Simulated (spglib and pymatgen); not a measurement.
A powder of TmIn5Rh is tetragonal.

Simulated powder pattern, Cu Kα, λ = 1.54184 Å (kinematic, ideal powder, no thermal factors, no anomalous dispersion; the 18 strongest lines at most, above 1 %, up to 2θ = 90°):

```json
[
 {"2θ (°)": "19.20", "I/Imax (%)": "11"},
 {"2θ (°)": "29.89", "I/Imax (%)": "30"},
 {"2θ (°)": "31.01", "I/Imax (%)": "6.7"},
 {"2θ (°)": "36.53", "I/Imax (%)": "13"},
 {"2θ (°)": "36.73", "I/Imax (%)": "100"},
 {"2θ (°)": "38.96", "I/Imax (%)": "52"},
 {"2θ (°)": "46.19", "I/Imax (%)": "3.0"},
 {"2θ (°)": "49.41", "I/Imax (%)": "5.3"},
 {"2θ (°)": "50.61", "I/Imax (%)": "3.5"},
 {"2θ (°)": "54.47", "I/Imax (%)": "16"},
 {"2θ (°)": "56.28", "I/Imax (%)": "17"},
 {"2θ (°)": "64.64", "I/Imax (%)": "9.3"},
 {"2θ (°)": "65.03", "I/Imax (%)": "6.5"},
 {"2θ (°)": "68.98", "I/Imax (%)": "7.9"},
 {"2θ (°)": "69.11", "I/Imax (%)": "30"},
 {"2θ (°)": "69.94", "I/Imax (%)": "10"},
 {"2θ (°)": "78.12", "I/Imax (%)": "5.4"},
 {"2θ (°)": "83.66", "I/Imax (%)": "5.5"}
]
```

Problem. What lattice and cell parameters give these lines?

Solution. Centring P, a = b = 4.624 Å, c = 7.379 Å, α = β = γ = 90.00°. Lines: 19.20° (100), 29.89° (111), 31.01° (102), 36.53° (003), 36.73° (112), 38.96° (200), 46.19° (113), 49.41° (004), 50.61° (212), 54.47° (203), 56.28° (220), 64.64° (204), 65.03° (311), 68.98° (223), 69.11° (312), 69.94° (115), 78.12° (224), 83.66° (400). The structure behind the pattern has space group P4/mmm (No. 123); the lines alone need not fix it.

Coordinates from mp-1206161 of the Materials Project (computed, not measured). Analysis: spglib and pymatgen, 0.01 Å.
